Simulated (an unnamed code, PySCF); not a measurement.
This unnamed-code input computes a CAM-B3LYP/def2-TZVPD energy:

Input for the unnamed code:
```yaml
crystal:
  periodic: [false, false, false]
  atoms:
    - {symbol: Cl, position_ang: [-0.54221995, -1.76617131, 0.01326095]}
    - {symbol: Ge, position_ang: [0.51640954, 0.00111244, -0.00070279]}
    - {symbol: Cl, position_ang: [-0.54985823, 1.76381879, -0.01177471]}
    - {symbol: H, position_ang: [2.04022379, 0.00439500, -0.00277659]}
basis:
  gaussian:
    orbitals: def2-TZVPD
hamiltonian:
  xc: {name: CAM-B3LYP}
total_charge: 1
output: {forces: true}
```

Problem. Write an input for the same energy in PySCF and say what it gives.

Solution. 
```python
from pyscf import gto, scf, dft

mol = gto.M(
    atom='''
    Cl   -0.54221995   -1.76617131    0.01326095
    Ge    0.51640954    0.00111244   -0.00070279
    Cl   -0.54985823    1.76381879   -0.01177471
    H     2.04022379    0.00439500   -0.00277659
    ''',
    basis='def2-tzvpd',
    charge=1,
    spin=0,
    verbose=4,
)

mf = dft.RKS(mol, xc='camb3lyp').density_fit(auxbasis='def2-universal-jkfit')
mf.grids.level = 3
mf.conv_tol = 1e-9
mf.max_cycle = 100
mf.max_memory = 1500
mf.kernel()
if not mf.converged:
    mf = mf.newton()
    mf.kernel(mf.make_rdm1())
mf.analyze()
```
It gives -2997.92520 Eh, and the unnamed code -2997.92514 Eh, a difference of 0.06 mEh, from the treatment of integrals and grids.
